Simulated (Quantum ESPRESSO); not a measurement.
Worked example: zone-centre phonon calculation of ZrC (Fm-3m, 2 atoms in the cell) in Quantum ESPRESSO.

Method of the run: PBE, GBRV 1.5 ultrasoft (PBE) pseudopotentials (plane waves; Quantum ESPRESSO 7.5).

```yaml
crystal:
  lattice:
    - [0.00000, 2.35705, 2.35705]
    - [2.35705, 0.00000, 2.35705]
    - [2.35705, 2.35705, 0.00000]
  atoms:
    - { symbol: Zr, position: [0.00000, 0.00000, 0.00000] }
    - { symbol: C, position: [0.50000, 0.50000, 0.50000] }
```

Reference input (self-consistent single point, DFT, PBE, plane waves, GBRV 1.5 ultrasoft (PBE) pseudopotentials): ecutwfc = 40 Ry; ecutrho = 320 Ry; occupations = smearing; smearing = fd; degauss = 0.0073499 Ry; potentials = {Zr: zr_pbe_v1.uspp.F.UPF, C: c_pbe_v1.2.uspp.F.UPF}; K_POINTS = automatic 12 12 12 0 0 0; conv_thr = 1e-10 Ry. This run's input differs from it in these lines:

```diff
@@ -33,3 +33,3 @@
 K_POINTS automatic
-12 12 12  0 0 0
+18 18 18  0 0 0
```

Step 2 (ph.x):

```fortran
phonons at the zone centre
&inputph
    prefix = 'pwscf',
    outdir = './tmp/',
    tr2_ph = 1.0d-14,
    fildyn = 'dyn.G',
/
0.0 0.0 0.0
```

Step 3 (dynmat.x):

```fortran
&input
    fildyn = 'dyn.G',
    asr = 'crystal',
/
```

The program printed (abridged):

Output of step 1:

```
     Self-consistent Calculation

     iteration #  1     ecut=    40.00 Ry     beta= 0.70

---- Real-time Memory Report at c_bands before calling an iterative solver
            98 MiB given to the printing process from OS
            45 MiB allocation reported by mallinfo(arena+hblkhd)
------------------

     negative rho (up, down):  6.350E-02 0.000E+00

     total energy              =    -110.44550578 Ry
     estimated scf accuracy    <       0.61577313 Ry

     iteration #  2     ecut=    40.00 Ry     beta= 0.70

---- Real-time Memory Report at c_bands before calling an iterative solver
   [... lines left out ...]
           137 MiB given to the printing process from OS
            60 MiB allocation reported by mallinfo(arena+hblkhd)
------------------

     negative rho (up, down):  6.422E-02 0.000E+00

     total energy              =    -110.76999024 Ry
     estimated scf accuracy    <          7.9E-10 Ry

     iteration # 13     ecut=    40.00 Ry     beta= 0.70

---- Real-time Memory Report at c_bands before calling an iterative solver
           137 MiB given to the printing process from OS
            60 MiB allocation reported by mallinfo(arena+hblkhd)
------------------

     negative rho (up, down):  6.422E-02 0.000E+00
     End of self-consistent calculation

     the Fermi energy is    14.8682 ev

!    total energy              =    -110.76999024 Ry
     estimated scf accuracy    <          3.5E-11 Ry
     smearing contrib. (-TS)   =      -0.00076777 Ry
     internal energy E=F+TS    =    -110.76922247 Ry

     convergence has been achieved in  13 iterations

     negative rho (up, down):  6.422E-02 0.000E+00

     Forces acting on atoms (cartesian axes, Ry/au):

     atom    1 type  1   force =     0.00000000    0.00000000    0.00000000
     atom    2 type  2   force =     0.00000000    0.00000000   -0.00000000

     Total force =     0.000000     Total SCF correction =     0.000000

     negative rho (up, down):  6.422E-02 0.000E+00
          total   stress  (Ry/bohr**3)                   (kbar)     P=       -9.25
  -0.00006287  -0.00000000  -0.00000000           -9.25       -0.00       -0.00
  -0.00000000  -0.00006287  -0.00000000           -0.00       -9.25       -0.00
  -0.00000000  -0.00000000  -0.00006287           -0.00       -0.00       -9.25

   JOB DONE.
```

Output of step 2:

```
     Reading xml data from directory:

     ./tmp/pwscf.save/

     G-vector sticks info
     --------------------
     sticks:   dense  smooth     PW     G-vecs:    dense   smooth      PW
     Sum         871     433    151                16961     5985    1139

     negative rho (up, down):  6.422E-02 0.000E+00
     Reading collected, re-writing distributed wavefunctions in ./tmp/

     Number and degeneracy of irreps per q-point
       N         xq(1)         xq(2)         xq(3)   N irreps
       1   0.000000000   0.000000000   0.000000000       2
        3   3

     Calculation of q =    0.0000000   0.0000000   0.0000000

     phonons at the zone centre

     bravais-lattice index     =            0
     lattice parameter (alat)  =       6.2992  a.u.
   [... lines left out ...]
     Pseudo is Ultrasoft + core correction, Zval =  4.0
     Using radial grid of  721 points,  4 beta functions with:
     Q(r) pseudized with  8 coefficients,  rinner =    1.100   1.100   1.100

     Mode symmetry, O_h (m-3m)  point group:

     Atomic displacements:
     There are    2 irreducible representations

     Representation     1      3 modes -  To be done

     Representation     2      3 modes -  To be done

     Alpha used in Ewald sum =   2.8000

     negative rho (up, down):  6.422E-02 0.000E+00
     Representation #   1 modes #   1   2   3

     Self-consistent Calculation

      iter #   1   av.it.:   5.2
      thresh= 1.000E-02 alpha_mix =  0.700 |ddv_scf|^2 =  2.220E-07

      iter #   2   av.it.:  12.2
      thresh= 4.712E-05 alpha_mix =  0.700 |ddv_scf|^2 =  9.712E-09

   [... 2 blocks of this kind left out ...]

      iter #   5   av.it.:  12.2
      thresh= 9.741E-08 alpha_mix =  0.700 |ddv_scf|^2 =  1.101E-15
     End of self-consistent calculation

     Convergence has been achieved

     Representation #   2 modes #   4   5   6

     Self-consistent Calculation

      iter #   1   av.it.:   7.1
      thresh= 1.000E-02 alpha_mix =  0.700 |ddv_scf|^2 =  1.549E-06

      iter #   2   av.it.:  12.5
      thresh= 1.245E-04 alpha_mix =  0.700 |ddv_scf|^2 =  1.015E-07

   [... 3 blocks of this kind left out ...]

      iter #   6   av.it.:  12.3
      thresh= 5.269E-08 alpha_mix =  0.700 |ddv_scf|^2 =  4.187E-16

     End of self-consistent calculation

     Convergence has been achieved

     Number of q in the star =    1
     List of q in the star:
          1   0.000000000   0.000000000   0.000000000

     Diagonalizing the dynamical matrix

     q = (    0.000000000   0.000000000   0.000000000 )

 **************************************************************************
   [... lines left out ...]
     freq (    3) =       0.172696 [THz] =       5.760510 [cm-1]
     freq (    4) =      12.469127 [THz] =     415.925304 [cm-1]
     freq (    5) =      12.469127 [THz] =     415.925304 [cm-1]
     freq (    6) =      12.469127 [THz] =     415.925304 [cm-1]
 **************************************************************************

     Mode symmetry, O_h (m-3m)  point group:

     freq (   1-   3) =          5.8  [cm-1]   --> T_1u G_15  G_4- I
     freq (   4-   6) =        415.9  [cm-1]   --> T_1u G_15  G_4- I
   JOB DONE.
```

Output of step 3:

```
     diagonalizing the dynamical matrix ...

 q =      0.00000000     0.00000000     0.00000000
 **************************************************************************
     freq (    1) =      -0.000000 [THz] =      -0.000001 [cm-1]
 (  0.004216  -0.000000    -0.071588   0.000000     0.703461   0.000000   )
 (  0.004216  -0.000000    -0.071588   0.000000     0.703461   0.000000   )
     freq (    2) =       0.000000 [THz] =       0.000002 [cm-1]
 (  0.695895   0.000000     0.125127   0.000000     0.008563   0.000000   )
 (  0.695895   0.000000     0.125127   0.000000     0.008563   0.000000   )
     freq (    3) =       0.000000 [THz] =       0.000008 [cm-1]
 ( -0.125349   0.000000     0.692256   0.000000     0.071199   0.000000   )
 ( -0.125349   0.000000     0.692256   0.000000     0.071199   0.000000   )
     freq (    4) =      12.470242 [THz] =     415.962500 [cm-1]
 ( -0.130538   0.000000    -0.000000   0.000000    -0.000000   0.000000   )
 (  0.991443   0.000000    -0.000000   0.000000     0.000000   0.000000   )
     freq (    5) =      12.470242 [THz] =     415.962500 [cm-1]
 (  0.000000   0.000000     0.000000   0.000000    -0.130538   0.000000   )
 (  0.000000   0.000000
     Polarizability (A^3 units)
     multiply by 1.000000 for Clausius-Mossotti correction
         0.000000    0.000000    0.000000
         0.000000    0.000000    0.000000
         0.000000    0.000000    0.000000

     IR activities are in (D/A)^2/amu units

# mode   [cm-1]    [THz]      IR
    1     -0.00   -0.0000    0.0000
    2      0.00    0.0000    0.0000
    3      0.00    0.0000    0.0000
    4    415.96   12.4702    0.0000
    5    415.96   12.4702    0.0000
    6    415.96   12.4702    0.0000

   JOB DONE.
```

The run converged in 13 iterations. 

Summary of the result:
```
Item                                                                      Result
--------------------------------------------------------  ----------------------
Free energy E − TS                                                 -1507.1025 eV
Fermi level (on the code's own zero)                                    14.87 eV
Pressure                                                               -0.92 GPa
Zone-centre frequencies (cm⁻¹; negative means imaginary)  0, 0, 0, 416, 416, 416
```

The starting cell has typed, rounded lattice constants, without a prior relaxation at this level. Its lattice was rescaled by up to half a per cent.
